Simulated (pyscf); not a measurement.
6 gas-phase steps of one pattern: four-centre exchange on the singlet surface, C–H + Cl–Ge or C–H + Cl–Si or C–H + Cl–Sn or C–H + F–Sn broken and C–Ge + Cl–H or C–Si + Cl–H or C–Sn + Cl–H or C–Sn + F–H formed. Optimised with ωB97X-D3(BJ)/def2-SVP in PySCF. Electronic energies in eV, from the separated reactants; ΔE‡ at ωB97M-D3(BJ)/def2-TZVP, beside the barrier at PBE/def2-TZVP on the same structures. Rows were drawn at random from the steps of this pattern with a verified saddle, stable references and no exit in the data more than 5 kcal/mol lower.

```tsv
row	step	ΔE‡(PBE)	ΔE‡
1	CH₄ + F–Sn(Cl)(Cl)–Cl → H₃C–Sn(Cl)(Cl)–Cl + HF	1.67	1.85
2	CH₄ + Cl–Sn(Cl)(Cl)–Cl → H₃C–Sn(Cl)(Cl)–Cl + HCl	2.16	2.41
3	CH₄ + Cl–Si(Cl)(Cl)–Cl -> H₃C–Si(Cl)(Cl)–Cl + HCl	2.80	3.06
4	Cl–GeH₃ + H₃C–GeH₃ -> H₃Ge–CH₂–GeH₃ + HCl	2.51	?
5	CH₄ + Cl–SiH(Cl)–Cl → H₃C–SiH(Cl)–Cl + HCl	2.59	2.84
6	CH₄ + H₃C–SiH₂–Cl → H₃C–SiH₂–CH₃ + HCl	2.52	2.73
```

Question: From a straight line through the complete rows, estimate the missing barrier and say how far the line can be trusted.

Answer: Over the 5 complete rows the means are +2.35 (ΔE‡(PBE)) and 2.58 (ΔE‡); least squares gives b = 1.06 and a = 0.09 eV, with residuals of 0.02 eV (root mean square; largest 0.03, row 6). For row 4: 0.09 + 1.06 × (+2.51) = 2.75 eV. The computed barrier is 2.69 eV, 0.06 under the line. The line follows the complete rows closely but misses this one by more than their scatter. Each barrier is that of the saddle found. Elements up to Kr have no core potential and no relativistic terms here. Elements past Kr carry the def2 core potentials, without spin-orbit coupling.
